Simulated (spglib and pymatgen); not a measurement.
```cif
data_Ce4O20Rh8
_chemical_formula_sum 'Ce4 Rh8 O20'
_space_group_name_H-M_alt 'Pnma'
_space_group_IT_number 62
_space_group_name_Hall '-P 2ac 2n'
_cell_length_a 7.20324
_cell_length_b 9.82988
_cell_length_c 5.13973
_cell_angle_alpha 90.000
_cell_angle_beta 90.000
_cell_angle_gamma 90.000
loop_
_space_group_symop_operation_xyz
  'x, y, z'
  '-x, -y, -z'
  '-x+1/2, -y, z+1/2'
  'x+1/2, y, -z+1/2'
  'x+1/2, -y+1/2, -z+1/2'
  '-x+1/2, y+1/2, z+1/2'
  '-x, y+1/2, -z'
  'x, -y+1/2, z'
loop_
_atom_site_label
_atom_site_type_symbol
_atom_site_symmetry_multiplicity
_atom_site_Wyckoff_symbol
_atom_site_fract_x
_atom_site_fract_y
_atom_site_fract_z
_atom_site_occupancy
Ce1 Ce 4 c 0.26400 0.25000 0.20128 1
Rh1 Rh 8 d 0.08281 0.05894 0.74966 1
O1 O 8 d 0.16638 0.55550 0.43348 1
O2 O 8 d 0.48349 0.12203 0.40537 1
O3 O 4 c 0.12213 0.25000 0.58180 1
```

Q: List the strongest reflections for Cu Kα1 radiation (λ = 1.54056 Å).

A: Simulated powder pattern, Cu Kα1, λ = 1.54056 Å (kinematic, ideal powder, no thermal factors, no anomalous dispersion; the 30 strongest lines at most, above 1 %, up to 2θ = 90°):

```json
[
 {"2θ (°)": "19.47", "I/Imax (%)": "10", "hkl": "(011)"},
 {"2θ (°)": "23.08", "I/Imax (%)": "6.9", "hkl": "(111)"},
 {"2θ (°)": "30.28", "I/Imax (%)": "53", "hkl": "(201)"},
 {"2θ (°)": "30.75", "I/Imax (%)": "48", "hkl": "(220)"},
 {"2θ (°)": "31.64", "I/Imax (%)": "51", "hkl": "(211)"},
 {"2θ (°)": "32.38", "I/Imax (%)": "100", "hkl": "(031)"},
 {"2θ (°)": "34.88", "I/Imax (%)": "33", "hkl": "(002)"},
 {"2θ (°)": "35.46", "I/Imax (%)": "15", "hkl": "(221)"},
 {"2θ (°)": "36.53", "I/Imax (%)": "7.8", "hkl": "(040)"},
 {"2θ (°)": "37.06", "I/Imax (%)": "14", "hkl": "(230)"},
 {"2θ (°)": "41.55", "I/Imax (%)": "11", "hkl": "(122)"},
 {"2θ (°)": "44.60", "I/Imax (%)": "10", "hkl": "(240)"},
 {"2θ (°)": "47.18", "I/Imax (%)": "28", "hkl": "(222)"},
 {"2θ (°)": "51.81", "I/Imax (%)": "23", "hkl": "(232)"},
 {"2θ (°)": "54.20", "I/Imax (%)": "9.4", "hkl": "(420)"},
 {"2θ (°)": "54.77", "I/Imax (%)": "14", "hkl": "(411)"},
 {"2θ (°)": "56.09", "I/Imax (%)": "9.2", "hkl": "(060)"},
 {"2θ (°)": "56.18", "I/Imax (%)": "23", "hkl": "(251)"},
 {"2θ (°)": "57.31", "I/Imax (%)": "14", "hkl": "(421)"},
 {"2θ (°)": "59.72", "I/Imax (%)": "6.8", "hkl": "(203)"},
 {"2θ (°)": "60.53", "I/Imax (%)": "6.7", "hkl": "(213)"},
 {"2θ (°)": "60.98", "I/Imax (%)": "13", "hkl": "(033)"},
 {"2θ (°)": "62.93", "I/Imax (%)": "6.4", "hkl": "(223)"},
 {"2θ (°)": "65.05", "I/Imax (%)": "6.8", "hkl": "(252)"},
 {"2θ (°)": "66.09", "I/Imax (%)": "8.4", "hkl": "(422)"},
 {"2θ (°)": "67.78", "I/Imax (%)": "5.9", "hkl": "(062)"},
 {"2θ (°)": "69.31", "I/Imax (%)": "7.0", "hkl": "(071)"},
 {"2θ (°)": "70.91", "I/Imax (%)": "6.5", "hkl": "(450)"},
 {"2θ (°)": "73.61", "I/Imax (%)": "9.3", "hkl": "(451)"},
 {"2θ (°)": "88.78", "I/Imax (%)": "11", "hkl": "(631)"}
]
```

The structure is the DFT-relaxed one (GGA, GGA+U or r2SCAN) of Materials Project entry mp-1200659. Worked out with spglib and pymatgen to 0.01 Å.
